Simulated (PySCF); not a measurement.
Gas-phase reaction: 2 CF4 ⇌ C2F6 + F2

Method: PySCF energies plus ideal-gas RRHO corrections (1 bar). † marks an energy on the PBE0/def2-TZVP geometry and frequencies; other levels use their own. 6-31G* has spherical d functions here. All species are closed-shell singlets. B3LYP is the form with VWN-RPA correlation.

M06-2X/def2-TZVP† gives ΔH°(298 K) = 549 kJ.

Task: What do HF/6-31G*, B3LYP/def2-TZVP†, B3LYP/6-31G* give?

Result: HF/6-31G*: 601 kJ; B3LYP/def2-TZVP†: 521 kJ; B3LYP/6-31G*: 524 kJ. For scale, ΔH°(298 K) is 549 kJ at this level, 529 kJ at ωB97M-V/def2-TZVP†, and runs from 454 to 601 kJ over the 19 levels computed.
